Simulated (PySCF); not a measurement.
Gas-phase reaction: 3 SnF4 + 3 SnO2 ⇌ 6 SnF2 + 2 O3

Energies from PySCF, thermal terms from the rigid-rotor harmonic-oscillator model, ideal gas at 1 bar. † marks an energy on the PBE0/def2-TZVP geometry and frequencies. MP2 and CCSD(T) freeze the core. All species are closed-shell singlets. B3LYP is the form with VWN-RPA correlation. Sn: scalar-relativistic def2 core potential, no spin-orbit coupling. SnO2: computed as isolated molecules; such fragments, hydroxides, amides, oligomers or adducts are transient or little studied in the gas. MP2 isn't extrapolated to the basis-set limit; its ΔH°(298 K) is 292.0 kJ in def2-SVP and 365.9 kJ in def2-TZVPP. CCSD(T) isn't extrapolated to the basis-set limit; its ΔH°(298 K) is 155.3 kJ in def2-SVP and 319.5 kJ in def2-TZVPP. The harmonic model lacks anharmonicity and excited electronic states, which grow with temperature; levels with a mode under 35 cm⁻¹ are left out. Strong static correlation: O3. Warning, large T1 diagnostic: O3, SnO2 (CCSD(T)/def2-SVP†).

| level | ΔE electronic, kJ | ΔH°(298 K), kJ | ΔS°(298 K), J/K | ΔG°(1400 K), kJ |
|---|---|---|---|---|
| B3LYP/def2-TZVP† | 119 | 109 | 426 | -440 |
| CCSD(T)/def2-SVP† | 166 | 155 | 426 | -393 |
| MP2/def2-SVP† | 303 | 292 | 426 | -257 |
| PBE/def2-TZVP† | 127 | 117 | 426 | -432 |
| PBE0/def2-QZVP† | 205 | 194 | 426 | -354 |
| LDA/def2-TZVP† | 147 | 136 | 426 | -413 |
| ωB97M-V/def2-TZVP† | 199 | 188 | 426 | -361 |
| ωB97X-V/def2-TZVP† | 227 | 217 | 426 | -332 |
ΔH° is lowest at B3LYP/def2-TZVP† and highest at MP2/def2-SVP†. No reference value is set beside these.
